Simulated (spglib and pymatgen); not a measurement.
```cif
data_Br24Cs8Na4Tl4
_chemical_formula_sum 'Cs8 Na4 Tl4 Br24'
_space_group_name_H-M_alt 'Fm-3m'
_space_group_IT_number 225
_space_group_name_Hall '-F 4 2 3'
_cell_length_a 11.49092
_cell_length_b 11.49092
_cell_length_c 11.49092
_cell_angle_alpha 90.000
_cell_angle_beta 90.000
_cell_angle_gamma 90.000
loop_
_atom_site_label
_atom_site_type_symbol
_atom_site_symmetry_multiplicity
_atom_site_Wyckoff_symbol
_atom_site_fract_x
_atom_site_fract_y
_atom_site_fract_z
_atom_site_occupancy
Cs1 Cs 8 c 0.25000 0.25000 0.25000 1
Na1 Na 4 b 0.50000 0.50000 0.50000 1
Tl1 Tl 4 a 0.00000 0.00000 0.00000 1
Br1 Br 24 e 0.00000 0.00000 0.24304 1
```

Task: Treat the ions as point charges Cs +1, Na +1, Tl +3, Br -1: what are the Madelung potentials and the lattice sum per formula unit?

Result: Ewald energy -67.74 eV per Cs2NaTlBr6 (-6536 kJ/mol). Potentials: Cs (8c) -6.75 V, Na (4b) -10.51 V, Tl (4a) -20.56 V, Br (24e) 8.30 V (zero of potential: the cell average). This is the point-charge term alone, without repulsion, polarisation or covalency.

Structure: Materials Project mp-1112138, relaxed with DFT. Worked out with spglib and pymatgen to 0.01 Å.
